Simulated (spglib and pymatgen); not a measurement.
The cell below is in an arbitrary setting: basis, origin, orientation and order of atoms are not standard.

```
CELL_PARAMETERS angstrom
      0.00000     0.00000     8.26107
      4.49195     4.49195    -8.26107
     -4.49195     4.49195     0.00000
ATOMIC_POSITIONS crystal
  Ce 0.08823 0.77060 0.75299
  Ce 0.58823 0.27060 0.25299
  Ce 0.07119 0.27060 0.75299
  Ce 0.57119 0.77060 0.25299
  Cl 0.57971 0.02060 0.50299
  Cl 0.07971 0.52060 0.00299
  Cl 0.57971 0.02060 0.00299
  Cl 0.07971 0.52060 0.50299
  Te 0.46654 0.27060 0.75299
  Te 0.69288 0.77060 0.75299
  Te 0.96654 0.77060 0.25299
  Te 0.19288 0.27060 0.25299
```

Q: Find the space group, the conventional cell and the occupied Wyckoff positions.

A: Tetragonal, point group 4/mmm, Pearson symbol tP6; the primitive cell holds 6 atoms. Sites, in one of the equivalent choices of origin:

Space group P4/nmm, origin choice 1 (No. 129); a = b = 4.492 Å, c = 8.261 Å, α = β = γ = 90.00°

| atom | site | symmetry | x | y | z |
|---|---|---|---|---|---|
| Ce | 2c | 4mm | 0.5000 | 0.0000 | 0.2415 |
| Te | 2c | 4mm | 0.0000 | 0.5000 | 0.3632 |
| Cl | 2a | -4m2 | 0.0000 | 0.0000 | 0.0000 |

Coordinates from mp-1018667 of the Materials Project (computed, not measured). Worked out with spglib and pymatgen to 0.01 Å.
